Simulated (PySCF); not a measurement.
Gas-phase reaction: 2 SnF2 + S6 = 2 SnS + 4 SF

Method: PySCF energies (xtb for GFN2) plus ideal-gas RRHO corrections (1 bar). † marks an energy on the PBE0/def2-TZVP geometry and frequencies; other levels use their own. Open shells (unrestricted): SF (multiplicity 2, electronic degeneracy 4); the rest are closed-shell singlets. GFN2 has no spin-polarisation term. Spin-orbit splitting is ignored; it lowers the true energy and changes the entropy of SF. Sn: scalar-relativistic def2 core potential, no spin-orbit coupling. The harmonic model lacks anharmonicity and excited electronic states, which grow with temperature; levels with a mode under 35 cm⁻¹ are left out.

```json
[
 {"level": "BLYP/def2-TZVP†", "ΔE electronic, kJ": "1095", "ΔH°(298 K), kJ": "1088", "ΔS°(298 K), J/K": "481", "ΔG°(600 K), kJ": "802"},
 {"level": "GFN2-xTB", "ΔE electronic, kJ": "1251", "ΔH°(298 K), kJ": "1246", "ΔS°(298 K), J/K": "452", "ΔG°(600 K), kJ": "978"},
 {"level": "PBE0/def2-SVP†", "ΔE electronic, kJ": "1112", "ΔH°(298 K), kJ": "1104", "ΔS°(298 K), J/K": "481", "ΔG°(600 K), kJ": "818"},
 {"level": "PBE0/def2-TZVP", "ΔE electronic, kJ": "1192", "ΔH°(298 K), kJ": "1184", "ΔS°(298 K), J/K": "481", "ΔG°(600 K), kJ": "899"},
 {"level": "ωB97M-V/def2-TZVP†", "ΔE electronic, kJ": "1207", "ΔH°(298 K), kJ": "1199", "ΔS°(298 K), J/K": "481", "ΔG°(600 K), kJ": "913"}
]
```
ΔH° is lowest at BLYP/def2-TZVP† and highest at GFN2-xTB. No reference value is set beside these.
